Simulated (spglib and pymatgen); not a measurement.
**Gd(CuO2)2 in C2/c**

Space group C2/c (No. 15); a = 7.944 Å, b = 9.619 Å, c = 5.653 Å, α = γ = 90.00°, β = 133.83°

| atom | site | symmetry | x | y | z |
|---|---|---|---|---|---|
| Gd | 4e | 2 | 0.0000 | 0.3754 | 0.2500 |
| Cu | 4c | -1 | 0.2500 | 0.2500 | 0.0000 |
| Cu | 4a | -1 | 0.0000 | 0.0000 | 0.0000 |
| O | 8f | 1 | 0.1513 | 0.1779 | 0.1891 |
| O | 8f | 1 | 0.2139 | 0.4246 | 0.1019 |

Problem. Generate every atomic position in the conventional cell.

Solution. 28 atoms, in fractional coordinates:

```tsv
atom	x	y	z
Gd	0.0000	0.3754	0.2500
Gd	0.0000	0.6246	0.7500
Gd	0.5000	0.1246	0.7500
Gd	0.5000	0.8754	0.2500
Cu	0.2500	0.2500	0.0000
Cu	0.2500	0.7500	0.5000
Cu	0.7500	0.2500	0.5000
Cu	0.7500	0.7500	0.0000
Cu	0.0000	0.0000	0.0000
Cu	0.0000	0.0000	0.5000
Cu	0.5000	0.5000	0.0000
Cu	0.5000	0.5000	0.5000
O	0.1513	0.1779	0.1891
O	0.1513	0.8221	0.6891
O	0.3487	0.3221	0.8109
O	0.3487	0.6779	0.3109
O	0.6513	0.3221	0.6891
O	0.6513	0.6779	0.1891
O	0.8487	0.1779	0.3109
O	0.8487	0.8221	0.8109
O	0.2139	0.4246	0.1019
O	0.2139	0.5754	0.6019
O	0.2861	0.0754	0.8981
O	0.2861	0.9246	0.3981
O	0.7139	0.0754	0.6019
O	0.7139	0.9246	0.1019
O	0.7861	0.4246	0.3981
O	0.7861	0.5754	0.8981
```

Coordinates from mp-20707 of the Materials Project (computed, not measured). Worked out with spglib and pymatgen to 0.01 Å.
